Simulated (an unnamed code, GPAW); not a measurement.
# STM contrast on Mg/Pd(100), part 2 of 3

Aim: Tersoff-Hamann images of Mg/Pd(100) at several biases.

GPAW 26.7.0 and the unnamed code; unnamed-code plane waves; slab in vacuum with a dipole correction, relaxation (the session's first sound run).

So far, lower work function (eV): step 2 (relaxation) 5.10.

**3. Plane waves, PBE**

With the geometry fixed, the planar mean of the potential gives the vacuum level on each side.

This step: GPAW, PAW setups; slab in vacuum (GPAW 26.7.0).

Contents of run.py:

```python
import json
import numpy as np
from ase import Atoms
from ase.dft.stm import STM
from gpaw import GPAW, PW

slab = Atoms(
    ['Pd', 'Pd', 'Pd', 'Pd', 'Mg'],
    positions=[
        [1.37532, 1.37532, 7.00000],
        [0.00000, 0.00000, 8.94500],
        [1.37532, 1.37532, 10.96962],
        [0.00000, 0.00000, 13.04062],
        [1.37532, 1.37532, 14.85898]],
    cell=[[2.75065, 0.0, 0.0], [0.0, 2.75065, 0.0], [0.0, 0.0, 22.03967]],
    pbc=[True, True, False])

slab.calc = GPAW(mode=PW(400), xc='PBE', kpts={'size': (11, 11, 1), 'gamma': True},
                 occupations={'name': 'fermi-dirac', 'width': 0.1}, nbands='140%',
                 convergence={'density': 1e-05}, maxiter=200,
                 poissonsolver={'dipolelayer': 'xy'},
                 symmetry={'tolerance': 1e-3}, txt='slab.txt')
result = {}
energy = slab.get_potential_energy()
fermi = slab.calc.get_fermi_level()
v = slab.calc.get_electrostatic_potential().mean((0, 1)) - fermi
n = slab.calc.get_pseudo_density().mean((0, 1))
L = slab.cell[2, 2]
z = np.arange(len(v)) * L / len(v)
low, high = slab.positions[:, 2].min(), slab.positions[:, 2].max()
below, above = np.interp([low - 4.8, high + 4.8], z, v)
slopes = [np.interp(x, z, np.gradient(v, z)) for x in (low - 4.8, high + 4.8)]
eps = np.array([[slab.calc.get_eigenvalues(k, s) for k in range(len(slab.calc.get_ibz_k_points()))]
                for s in range(slab.calc.get_number_of_spins())]) - fermi
top, bottom = eps[eps < 0].max(), eps[eps > 0].min()
dipole = slab.get_dipole_moment()[2]
print(f'energy {energy:.4f} eV, Fermi level {fermi:.4f} eV, dipole {dipole:.5f} e A')
print(f'potential 4.8 A off the faces, from the Fermi level: lower {below:.4f} eV, upper {above:.4f} eV')
print(f'slope of the potential there: lower {slopes[0]:.5f}, upper {slopes[1]:.5f} eV/A')
print(f'nearest levels on the mesh: {top:.4f} and {bottom:.4f} eV')
print('magnetic moment', round(slab.get_magnetic_moment(), 3))
result.update(energy=energy, fermi=fermi, dipole=dipole, below=below, above=above, slopes=slopes, edges=[top, bottom],
              z=z.tolist(), v=v.tolist(), n=n.tolist(), positions=slab.positions.tolist(),
              forces=slab.get_forces(apply_constraint=False).tolist(), moments=slab.get_magnetic_moments().tolist())

# Images need the states of the whole zone, up to time reversal
slab.calc = slab.calc.fixed_density(symmetry={'point_group': False}, txt='states.txt',
                                    convergence={'bands': 'CBM+1.3'})
stm = STM(slab)
result['stm'] = []
for bias in [-1.0, 1.0]:
    height = high + 4.0
    current = stm.get_averaged_current(bias, height)
    x, y, h = stm.scan(bias, current)
    i, f = divmod(height / L * stm.ldos.shape[2], 1)
    I = abs((1 - f) * stm.ldos[:, :, int(i)] + f * stm.ldos[:, :, int(i) + 1])
    print(f'bias {bias} V: mean current at 4.0 A {current:.4e}, corrugation {np.ptp(h):.4f} A')
    result['stm'].append(dict(bias=bias, current=current, h=(h - high).tolist(), I=I.tolist()))
json.dump(result, open('result.json', 'w'))
```

The run is started by

```
> OMP_NUM_THREADS=1 OPENBLAS_NUM_THREADS=2 python run.py
```

The log of the run:

```text
energy -16.4482 eV, Fermi level 1.5525 eV, dipole 0.05403 e A
potential 4.8 A off the faces, from the Fermi level: lower 5.0940 eV, upper 3.7984 eV
slope of the potential there: lower -0.00042, upper 0.00283 eV/A
nearest levels on the mesh: -0.0012 and 0.0002 eV
magnetic moment 0.0
bias -1.0 V: mean current at 4.0 A 7.8861e-05, corrugation 0.0177 A
bias 1.0 V: mean current at 4.0 A 1.5474e-04, corrugation 0.0110 A
```

Numbers from this step:

```
dipole along the normal                    : 0.05403 e·Å
levels nearest the Fermi level on the mesh : -0.001166, 2.30e-4 eV from the Fermi level
upper work function                        : 3.798 eV
lower work function                        : 5.094 eV
corrugation -1                             : 0.01774 Å
corrugation 1                              : 0.01102 Å
```

The electrostatic potential energy of an electron (without an applied field's), less the Fermi level, planar mean oscillates, so the rows of the table below give means over windows of 1.99 Å about each position, cut where the curve ends. Its maxima inside the range that stand out by 2 % of the span (Å: eV): 1.4: 5.09, 8.0: -1.04, 10.0: -0.469, 12.0: -0.283, 14.0: -2.81. Its minima: 7.0: -19.2, 8.9: -19.4, 11.0: -19.3, 13.0: -19.7, 14.9: -11.9.

The electrostatic potential energy of an electron (without an applied field's), less the Fermi level, planar mean by z; means over each step:

z (Å), electrostatic potential energy of an electron (without an applied field's), less the Fermi level, planar mean (eV) and a bar from the least value:
```
     0.99        5.0 ##############################
     2.98        5.1 ##############################
     4.97        4.5 #############################
     6.96       -8.7 ##
     8.95       -9.1 #
    10.94       -9.0 #
    12.93       -9.5 
    14.92       -6.2 #######
    16.91        2.8 #########################
    18.90        3.8 ###########################
    20.89        3.8 ###########################
```

Pseudo valence density, planar mean against z:

```tsv
z (Å)	pseudo valence density, planar mean (e/Å³)
0.00	0
0.63	0
1.26	0
1.68	0
2.31	7.0e-6
2.94	3.7e-5
3.57	1.9e-4
4.20	0.00100
4.62	0.00303
5.25	0.0167
5.88	0.104
6.51	0.745
7.14	2.16
7.77	0.412
8.19	0.409
8.82	2.19
9.45	0.750
10.08	0.329
10.71	1.64
11.12	2.10
11.75	0.364
12.38	0.470
13.01	2.41
13.64	0.571
14.06	0.268
14.69	1.48
15.32	0.370
15.95	0.0575
16.58	0.0225
17.21	0.00685
17.63	0.00288
18.26	7.5e-4
18.89	1.9e-4
19.52	4.8e-5
20.15	1.2e-5
20.57	4.8e-6
21.20	0
21.83	0
```

Tip height over the top atom over a1 and a2. Sample bias -1 V, constant current at the mean current 4.0 Å over the top atom.

Ten even steps from '0' (3.992 Å) to '9' (4.009 Å):
```
00124444444210
11134444444311
22345445445432
44455556555544
44445788875444
44445899985444
34456899986544
44445899985444
44445788875444
44455556555544
22345445445432
11134444444311
00124444444210
00124443444210
```
Columns: a1 from 0 to 0.929; rows upwards: a2 from 0 to 0.929.

Local density of states summed over the bias window over a1 and a2. Sample bias -1 V, constant height 4.0 Å over the top atom.

Ten even steps from '0' (7.72 × 1e-5 arbitrary) to '9' (8.05 × 1e-5 arbitrary):
```
00134544454310
11234455544321
33345555555433
54455666665544
55456788876545
44556899986554
34556899986554
44556899986554
55456788876545
54455666665544
33345555555433
11234455544321
00134544454310
00135543455310
```
Columns: a1 from 0 to 0.929; rows upwards: a2 from 0 to 0.929.

Tip height over the top atom over a1 and a2. Sample bias 1 V, constant current at the mean current 4.0 Å over the top atom.

Values in Å, 14 rows by 14 columns:
```
3.995 3.996 3.997 3.998 3.998 3.999 4.000 4.001 4.000 3.999 3.998 3.998 3.997 3.996
3.997 3.997 3.998 3.998 3.999 4.000 4.001 4.001 4.001 4.000 3.999 3.998 3.998 3.997
3.998 3.998 3.998 3.999 4.001 4.002 4.002 4.001 4.002 4.002 4.001 3.999 3.998 3.998
3.998 3.998 3.999 4.001 4.002 4.003 4.002 4.002 4.002 4.003 4.002 4.001 3.999 3.998
3.999 3.999 4.000 4.002 4.003 4.003 4.003 4.002 4.003 4.003 4.003 4.002 4.000 3.999
4.000 4.000 4.001 4.002 4.002 4.003 4.004 4.004 4.004 4.003 4.002 4.002 4.001 4.000
4.001 4.001 4.001 4.001 4.002 4.002 4.004 4.005 4.004 4.002 4.002 4.001 4.001 4.001
4.000 4.000 4.001 4.002 4.002 4.003 4.004 4.004 4.004 4.003 4.002 4.002 4.001 4.000
3.999 3.999 4.000 4.002 4.003 4.003 4.003 4.002 4.003 4.003 4.003 4.002 4.000 3.999
3.998 3.998 3.999 4.001 4.002 4.003 4.002 4.002 4.002 4.003 4.002 4.001 3.999 3.998
3.998 3.998 3.998 3.999 4.001 4.002 4.002 4.001 4.002 4.002 4.001 3.999 3.998 3.998
3.997 3.997 3.998 3.998 3.999 4.000 4.001 4.001 4.001 4.000 3.999 3.998 3.998 3.997
3.995 3.996 3.997 3.998 3.998 3.999 4.000 4.001 4.000 3.999 3.998 3.998 3.997 3.996
3.994 3.995 3.997 3.998 3.998 3.999 4.000 4.001 4.000 3.999 3.998 3.998 3.997 3.995
```
Columns: a1 from 0 to 0.929; rows upwards: a2 from 0 to 0.929.

Local density of states summed over the bias window over a1 and a2. Sample bias 1 V, constant height 4.0 Å over the top atom.

Ten even steps from '0' (1.53 × 1e-4 arbitrary) to '9' (1.56 × 1e-4 arbitrary):
```
01233455543321
22334555554332
33345666665433
33457876787543
44568877788654
55567789877655
65566799976655
55567789877655
44568877788654
33457876787543
33345666665433
22334555554332
01233455543321
00233456543320
```
Columns: a1 from 0 to 0.929; rows upwards: a2 from 0 to 0.929.

Force by atom:

```tsv
atom	x (eV/Å)	y (eV/Å)	z (eV/Å)	size
Pd1	0.000	0.000	-0.201	0.201
Pd2	0.000	0.000	0.205	0.205
Pd3	0.000	0.000	-0.021	0.021
Pd4	0.000	0.000	-0.011	0.011
Mg5	0.000	0.000	0.027	0.027
```

The potential is flat to 0.003 eV/Å where it is read, so the vacuum is wide enough. The geometry is the other program's minimum; here the largest force on a free atom is 0.027 eV/Å.

(Continued in part 3 of 3.)

[Logs are printed without paths, hosts, clocks, repeated set-up lines and the standing remarks that a program may print on its own settings, such as how far it seeks lower states.]

[Hosts, paths, dates, database ids (printed as entryN), source tags and the programs' standing remarks are cut or masked in the printed files.]
